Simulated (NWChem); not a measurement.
```csv
,SMILES,formula,geometry optimised at
A,BOC(C)=O,C2H5BO2,B3LYP/6-31G* (spherical d)
B,[Zr]([Cl])([NH2])([Cl])[Cl],ZrNH2Cl3,PBE0/def2-SVP
C,[Si@H](O)([SiH3])Cl,Si2H5OCl,PBE-D3(BJ)/def2-SVP
D,C1(F)[Si@@H](OC=1)Cl,C2H2ClFOSi,PBE-D3(BJ)/def2-SVP
```

Rank by dipole moment, lowest first, as NWChem gives it at RPBE/def2-SVP; def2 core potentials past Kr. Flexible species stand in one conformer each, which need not be the lowest.

D (0.85 D), C (1.48 D), A (2.19 D), B (3.04 D)
